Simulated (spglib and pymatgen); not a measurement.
## Cs$_{3}$GaSe$_{3}$: a form to analyse

```cif
data_Cs12Ga4Se12
_chemical_formula_sum 'Cs12 Ga4 Se12'
_space_group_name_H-M_alt 'P21/c'
_space_group_IT_number 14
_space_group_name_Hall '-P 2ybc'
_cell_length_a 8.62176
_cell_length_b 13.86438
_cell_length_c 11.28248
_cell_angle_alpha 90.000
_cell_angle_beta 126.524
_cell_angle_gamma 90.000
loop_
_atom_site_label
_atom_site_type_symbol
_atom_site_symmetry_multiplicity
_atom_site_Wyckoff_symbol
_atom_site_fract_x
_atom_site_fract_y
_atom_site_fract_z
_atom_site_occupancy
Cs1 Cs 4 e 0.35462 0.42259 0.11386 1
Cs2 Cs 4 e 0.86966 0.30688 0.08604 1
Cs3 Cs 4 e 0.37843 0.12866 0.01439 1
Ga1 Ga 4 e 0.06785 0.05708 0.15952 1
Se1 Se 4 e 0.13574 0.89581 0.10734 1
Se2 Se 4 e 0.34550 0.16032 0.30437 1
Se3 Se 4 e 0.11091 0.55429 0.24064 1
```

**Question.** Treat the ions as point charges Cs +1, Ga +3, Se -2: what are the Madelung potentials and the lattice sum per formula unit?

**Answer.** Ewald energy -98.83 eV per Cs3GaSe3 (-9536 kJ/mol). Potentials: Cs (4e at 0.355, 0.423, 0.114) -7.33 V, Cs (4e at 0.870, 0.307, 0.086) -7.27 V, Cs (4e at 0.378, 0.129, 0.014) -6.85 V, Ga (4e) -24.99 V, Se (4e at 0.136, 0.896, 0.107) 18.80 V, Se (4e at 0.345, 0.160, 0.304) 15.95 V, Se (4e at 0.111, 0.554, 0.241) 15.88 V (zero of potential: the cell average). This is the point-charge term alone, without repulsion, polarisation or covalency.

Coordinates from mp-542448 of the Materials Project (computed, not measured). (spglib and pymatgen; tolerance 0.01 Å.)
